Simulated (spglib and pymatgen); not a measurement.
The cell below is in an arbitrary setting: basis, origin, orientation and order of atoms are not standard.

```
Sr(FeP)2
1.0
    3.69770   -10.32528    -4.76286
    1.38095    -4.53427    -4.10691
    7.56314    -9.17890    -1.23119
Fe P Sr
2 2 1
Direct
  0.70461   0.40400   0.67839
  0.20461   0.40400   0.17839
  0.79877   0.21568   0.08423
  0.11045   0.59232   0.77255
  0.45461   0.90400   0.42839
```

Task: Find the space group, the conventional cell and the occupied Wyckoff positions.

Result: Tetragonal, point group 4/mmm, Pearson symbol tI10; the primitive cell holds 5 atoms. Sites, in one of the equivalent choices of origin:

Space group I4/mmm (No. 139); a = 3.7900 Å, b = 3.7900 Å, c = 11.3404 Å, α = 90.00°, β = 90.00°, γ = 90.00°

```json
[
 {"atom": "Sr", "site": "2a", "symmetry": "4/mmm", "x": "0.0000", "y": "0.0000", "z": "0.0000"},
 {"atom": "Fe", "site": "4d", "symmetry": "-4m2", "x": "0.0000", "y": "0.5000", "z": "0.2500"},
 {"atom": "P", "site": "4e", "symmetry": "4mm", "x": "0.0000", "y": "0.0000", "z": "0.3442"}
]
```

Structure: Materials Project mp-3299, relaxed with DFT. By spglib and pymatgen, symprec 0.01 Å.
